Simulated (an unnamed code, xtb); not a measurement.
Highest harmonic wavenumber: GFN2-xTB against PBE0-D3(BJ) for 12 species with C–H bonds (cm⁻¹; each level at its own relaxed geometries; xtb for GFN2-xTB; the unnamed code for the rest; where no basis is named, def2-TZVP; DFT functionals carry a dispersion term only where D3 is named).

```tsv
species	quantity	GFN2-xTB	PBE0-D3(BJ)	GFN2-xTB − PBE0-D3(BJ)
C5H10, C=C(C)CC (C1), singlet	highest mode	3122	3234	-112
C4H7Cl (SMILES CC/C=C\Cl), singlet	highest mode	3082	3230	-148
CHCl3, singlet	highest mode	2932	3178	-246
C3H5Cl (SMILES C=C(C)Cl), singlet	highest mode	3150	3271	-121
C3H4O, CC=C=O (Cs), singlet	highest mode	3085	3205	-120
C3H3F (SMILES C#CCF), singlet	highest mode	3397	3482	-84
Ge2(CH3)2, three-dimensional, 9 bonds (2 C with 4 neighbours, 1 Ge with 1 neighbour, 1 Ge with 3 neighbours) (C2v), singlet	highest mode	3014	3165	-150
C3H6O (SMILES CCC=O), singlet	highest mode	3055	3144	-89
C5H6, C=C=CC=C (Cs), singlet	highest mode	3130	3252	-122
C5H4S (SMILES C=C1C=C1C=S), singlet	highest mode	3203	3270	-67
C3H3N (SMILES C#CN=C), singlet	highest mode	3408	3491	-83
C4H3N, CC#CC#N (C3v), singlet	highest mode	3010	3127	-118
```

Over these rows GFN2-xTB lies above PBE0-D3(BJ) in 0 and below it in 12. Mean signed difference -121.7 cm⁻¹ (median -119.0), mean absolute 121.7 cm⁻¹. Range: -246 (CHCl3, singlet) to -67 (C5H4S (SMILES C=C1C=C1C=S), singlet); nearest: C5H4S (SMILES C=C1C=C1C=S), singlet.

Modes are matched by rank, not by symmetry. PBE0-D3(BJ) is itself an approximate functional, so these are differences between two approximations. How the rows were picked: each rests on the lowest structure that PBE0-D3(BJ) found for a species, here main-group singlets alone with hydrogen on one element at most, and only if it has the bonds drawn (isomer and cluster sets apart). 14 such values of this class stand on points that pass the checks (modes over 15 cm⁻¹, clear bonding, no singlet with degenerate open orbitals and, where defined, T1 under 0.022 for singlets or 0.03 for open shells and <S²> within 0.1 of the pure value); species with a large T1 in CCSD(T) are not taken. For 13 of them GFN2-xTB reaches like points (same bonds, angles within 12°, torsions within 30°, angle sums at three-coordinate atoms within 8°) that pass too; the other 1 are left out, so the spread may be understated. These 12, one a species, are a random draw from those not tabulated elsewhere. Differences are taken before rounding.
